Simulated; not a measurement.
composition Si7Ge, cell Si56Ge8, brought to this temperature after a much hotter stage [in the run: it was liquid; mean temperature 2057 K (target 2060 K)]; MD at a mean temperature of 2057 K and a mean pressure of -0.1 GPa, 6.0 ps sampled (in preparation the cell's shape was held), k-points: one point, (1/4, 1/4, 1/4), no spin polarisation or spin-orbit coupling.

Prepared by CHGNet MD, then a few hundred DFT steps. The atoms began on random sites, so units and networks may differ from a laboratory melt's. On the run's last frame a denser k-mesh moved the forces by 0.096 eV/Å rms, the static pressure by 0.08 GPa and the free energy by 5 meV/atom, which is about how far such values are converged. Warnings of the run: stress scf threshold loose, symmetry auto disabled.

Q: Predict the volume per atom; coordination of Ge (bonds up to Ge-Ge 3.22, Ge-Si 3.62 Å) from PBE.

A: 
- volume per atom = 20.2 Å³
- coordination of Ge (bonds up to Ge-Ge 3.22, Ge-Si 3.62 Å) = 8.6 (9-fold 26 %, 8-fold 23 %, 10-fold 17 %)
